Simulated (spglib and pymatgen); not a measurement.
Space group P2/c (No. 13); a = 10.1215 Å, b = 6.8680 Å, c = 13.0297 Å, α = 90.00°, β = 113.50°, γ = 90.00°

| atom | site | symmetry | x | y | z |
|---|---|---|---|---|---|
| Rb | 2f | 2 | 0.5000 | 0.4140 | 0.2500 |
| Hf | 4g | 1 | 0.1777 | 0.7387 | 0.3669 |
| Br | 4g | 1 | 0.2140 | 0.1082 | 0.0497 |
| Br | 4g | 1 | 0.3897 | 0.1121 | 0.8424 |
| Br | 2e | 2 | 0.0000 | 0.0315 | 0.2500 |
| Br | 4g | 1 | 0.0820 | 0.5891 | 0.1539 |
| Br | 4g | 1 | 0.2983 | 0.4180 | 0.4424 |

**Question.** Expand the sites to the full conventional cell.

**Answer.** 24 atoms, in fractional coordinates:

| atom | x | y | z |
|---|---|---|---|
| Rb | 0.5000 | 0.4140 | 0.2500 |
| Rb | 0.5000 | 0.5860 | 0.7500 |
| Hf | 0.1777 | 0.2613 | 0.8669 |
| Hf | 0.1777 | 0.7387 | 0.3669 |
| Hf | 0.8223 | 0.2613 | 0.6331 |
| Hf | 0.8223 | 0.7387 | 0.1331 |
| Br | 0.2140 | 0.1082 | 0.0497 |
| Br | 0.2140 | 0.8918 | 0.5497 |
| Br | 0.7860 | 0.1082 | 0.4503 |
| Br | 0.7860 | 0.8918 | 0.9503 |
| Br | 0.3897 | 0.1121 | 0.8424 |
| Br | 0.3897 | 0.8879 | 0.3424 |
| Br | 0.6103 | 0.1121 | 0.6576 |
| Br | 0.6103 | 0.8879 | 0.1576 |
| Br | 0.0000 | 0.0315 | 0.2500 |
| Br | 0.0000 | 0.9685 | 0.7500 |
| Br | 0.0820 | 0.4109 | 0.6539 |
| Br | 0.0820 | 0.5891 | 0.1539 |
| Br | 0.9180 | 0.4109 | 0.8461 |
| Br | 0.9180 | 0.5891 | 0.3461 |
| Br | 0.2983 | 0.4180 | 0.4424 |
| Br | 0.2983 | 0.5820 | 0.9424 |
| Br | 0.7017 | 0.4180 | 0.0576 |
| Br | 0.7017 | 0.5820 | 0.5576 |

Structure: Materials Project mp-1190209, relaxed with DFT. Analysis: spglib and pymatgen, 0.01 Å.
